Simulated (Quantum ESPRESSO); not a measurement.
Field gradients of KI from the PAW reconstruction of the field gradient on a scalar-relativistic PBE ground state (a modified build of Quantum ESPRESSO, JTH datasets). The input of pw.x:

```
&CONTROL
  calculation = 'scf'
  prefix = 'x'
  pseudo_dir = './pseudo'
  outdir = './out'
  tprnfor = .true.
/
&SYSTEM
  ibrav = 0
  nat = 4
  ntyp = 2
  ecutwfc = 40
  ecutrho = 160
  occupations = 'fixed'
  nbnd = 20
/
&ELECTRONS
  conv_thr = 1e-11
/
ATOMIC_SPECIES
K 39.098 K.GGA_PBE-JTH.UPF
I 126.904 I.GGA_PBE-JTH.UPF
CELL_PARAMETERS angstrom
    2.487533400000    -4.212672750000     0.000000000000
    2.487533400000     4.212672750000     0.000000000000
    0.000000000000     0.000000000000     8.850121800000
ATOMIC_POSITIONS crystal
K      0.500000000000     0.500000000000     0.500000000000
K      0.500000000000     0.500000000000     0.000000000000
I      0.836064602800     0.163935397200     0.250000000000
I      0.163935397200     0.836064602800     0.750000000000
K_POINTS automatic
5 5 3 0 0 0
```
The cell was made here from a computed Materials Project entry: strained by +2 % along the third axis of the standard frame and by -1 % across it, atoms relaxed (PBE without dispersion, pw.x of Quantum ESPRESSO, symmetry kept). The parent is KI in Cmcm; whether this form has been observed was not checked. Stability against distortions was not tested.

Vzz is the sum of three terms, each taken along its main axis: the smooth valence density, the ions (nucleus and frozen core) with the augmentation charges of all other spheres, and the all-electron minus smooth density in the atom's own sphere. The split hangs on the datasets.  Cores are frozen. Against all-electron runs on small test molecules, this scheme's |Vzz| missed by +10 % on K. I had no test against all-electron runs. Spin–orbit coupling is left out, a limit on I.

| site | smooth valence density | ions and other spheres | own sphere | Vzz (a.u.) |
|---|---|---|---|---|
| K (atoms 1, 2) | -0.022 | 0.020 | [?] | [?] |
| I (atoms 3, 4) | -0.004 | 0.008 | [?] | [?] |

Task: What belongs in the gaps?

Result: 
- K (atoms 1, 2), own sphere: -0.033
- K (atoms 1, 2), Vzz (a.u.): -0.035
- I (atoms 3, 4), own sphere: 0.373
- I (atoms 3, 4), Vzz (a.u.): 0.376
